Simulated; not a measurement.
A series of runs on BeSe (Pm-3m, 2 atoms in the cell)

```
BeSe
1.0
    2.82430     0.00000     0.00000
    0.00000     2.82430     0.00000
    0.00000     0.00000     2.82430
Be Se
1 1
Direct
  0.00000   0.00000   0.00000
  0.50000   0.50000   0.50000
```

Base run A: the program with LDA (PW92), default PAW files made with PBE, self-consistent single point.

Its settings: basis.ecutwfc = 420 eV; kpoints.mp_grid.grid = 12 12 12; hamiltonian.xc = lda; hamiltonian.pseudopotentials = {kind: paw} (the program's default PAW files); scf.occupations.method = cold; scf.occupations.width = 0.136 eV.

The starting cell was generated: these elements placed on a structure prototype, without a prior relaxation; it need not be a known phase or ordering of this composition. In the base run, with a pressure of about 30 GPa the cell is away from its equilibrium volume at this level. The program's pressure includes its estimate of the finite-basis (Pulay) stress. The run gives no clean gap (levels at the Fermi energy touch, overlap or are partly filled at this smearing), which alone does not show that the compound is a metal.

ΔF is the free energy per atom less that of run A. 

Run A gave: pressure (GPa) 30.37; TS (meV/atom) -0.8; k-points 84.

Runs:
- B: kpoints.mp_grid.grid, scf.occupations.width = 11 11 11, 0.03 eV
- C: kpoints.mp_grid.grid, scf.occupations.width = 11 11 11, 0.1 eV
- D: kpoints.mp_grid.grid, scf.occupations.width = 11 11 11, 0.3 eV
- E: kpoints.mp_grid.grid, scf.occupations.width = 12 12 12, 0.03 eV
- F: kpoints.mp_grid.grid, scf.occupations.width = 12 12 12, 0.1 eV
- G: kpoints.mp_grid.grid, scf.occupations.width = 12 12 12, 0.3 eV
- H: kpoints.mp_grid.grid, scf.occupations.width = 13 13 13, 0.03 eV
- I: kpoints.mp_grid.grid, scf.occupations.width = 13 13 13, 0.1 eV
- J: kpoints.mp_grid.grid, scf.occupations.width = 13 13 13, 0.3 eV

Q: What does run G change against A?

A: The free energy stays essentially unchanged (within 1 meV/atom) and the pressure goes from 30.37 to 30.20 GPa.

Q: What does run H change against A?

A: The free energy goes up by 8.3 meV/atom and the pressure goes from 30.37 to 29.48 GPa.

| run | ΔF (meV/atom) | pressure (GPa) | TS (meV/atom) | k-points |
|---|---|---|---|---|
| A | 0.00 | 30.37 | -0.8 | 84 |
| B | 1.76 | 31.92 | 0.1 | 56 |
| C | 1.89 | 31.98 | -0.5 | 56 |
| D | 1.74 | 31.31 | 1.5 | 56 |
| E | -0.06 | 30.50 | 0.1 | 84 |
| F | -0.24 | 30.35 | -0.6 | 84 |
| G | 0.95 | 30.20 | -2.1 | 84 |
| H | 8.3 | 29.48 | 0.0 | 84 |
| I | 8.1 | 29.73 | 0.2 | 84 |
| J | 7.8 | 30.04 | 1.9 | 84 |

Keys are those of the program.
